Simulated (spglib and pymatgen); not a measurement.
Space group Pbcn (No. 60); a = 14.107 Å, b = 5.715 Å, c = 5.045 Å, α = 90.00°, β = 90.00°, γ = 90.00°

| atom | site | symmetry | x | y | z |
|---|---|---|---|---|---|
| Nb | 8d | 1 | 0.3420 | 0.3163 | 0.2564 |
| Ni | 4c | .2. | 0.0000 | 0.3475 | 0.2500 |
| O | 8d | 1 | 0.2439 | 0.1211 | 0.4267 |
| O | 8d | 1 | 0.4227 | 0.1128 | 0.0859 |
| O | 8d | 1 | 0.0928 | 0.1094 | 0.0836 |

Question: How many optical modes are there at Γ, of which symmetry, and which show in IR and Raman spectra?

Answer: Point group mmm, 36 atoms in the primitive cell, 108 modes. Γ = 13Ag + 14B1g + 13B2g + 14B3g + 13Au + 14B1u + 13B2u + 14B3u. Acoustic: B1u + B2u + B3u. IR active: 13B1u + 12B2u + 13B3u. Raman active: 13Ag + 14B1g + 13B2g + 14B3g. Silent: 13Au. (Labels as in phonopy's character tables, standard setting.)

Coordinates from mp-22198 of the Materials Project (computed, not measured). Analysis: spglib and pymatgen, 0.01 Å.
